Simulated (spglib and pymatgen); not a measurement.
**La(FeGe)2: one structure**

Space group I4/mmm (No. 139); a = b = 4.0812 Å, c = 10.9579 Å, α = β = γ = 90.00°

| atom | site | symmetry | x | y | z |
|---|---|---|---|---|---|
| La | 2a | 4/mmm | 0.0000 | 0.0000 | 0.0000 |
| Fe | 4d | -4m2 | 0.0000 | 0.5000 | 0.2500 |
| Ge | 4e | 4mm | 0.0000 | 0.0000 | 0.3790 |

Task: Which reflections appear in the electron diffraction pattern down [101]?

Result: one of each Friedel pair, out to 0.98 1/Å (kinematic intensities, thin crystal, no double diffraction; above 0.5 % of the strongest):

| hkl | g (1/Å) | d (Å) | I (%) |
|---|---|---|---|
| 1 0 -1 | 0.261 | 3.825 | 1.9 |
| 020 | 0.490 | 2.041 | 100 |
| 3 0 -3 | 0.784 | 1.275 | 11 |
| 3 2 -3 | 0.925 | 1.081 | 7.4 |
| 3 -2 -3 | 0.925 | 1.081 | 7.4 |
| 040 | 0.980 | 1.020 | 22 |

Coordinates from mp-20527 of the Materials Project (computed, not measured). Analysis: spglib and pymatgen, 0.01 Å.
